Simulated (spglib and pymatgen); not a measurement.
CeSiRh2 in Cmcm

Space group Cmcm (No. 63); a = 4.017 Å, b = 18.020 Å, c = 4.037 Å, α = β = γ = 90.00°

| atom | site | symmetry | x | y | z |
|---|---|---|---|---|---|
| Ce | 4c | m2m | 0.0000 | 0.0985 | 0.2500 |
| Si | 4c | m2m | 0.0000 | 0.3204 | 0.2500 |
| Rh | 4c | m2m | 0.0000 | 0.4513 | 0.2500 |
| Rh | 4c | m2m | 0.0000 | 0.2498 | 0.7500 |

The cell is strained by -2 % along [010]; perpendicular directions and fractional coordinates are kept.

Question: Which space group has the crystal after this change?

Answer: Orthorhombic, point group mmm (order 8, from 8), Pearson symbol oS16. (No energy is implied.) Sites in one of the equivalent settings:

Space group Cmcm (No. 63); a = 4.017 Å, b = 17.660 Å, c = 4.037 Å, α = 90.00°, β = 90.00°, γ = 90.00°

```tsv
atom	site	symmetry	x	y	z
Ce	4c	m2m	0.0000	0.0985	0.2500
Si	4c	m2m	0.0000	0.3204	0.2500
Rh	4c	m2m	0.0000	0.4513	0.2500
Rh	4c	m2m	0.0000	0.2498	0.7500
```

Structure: Materials Project mp-31078, relaxed with DFT. Analysis: spglib and pymatgen, 0.01 Å.
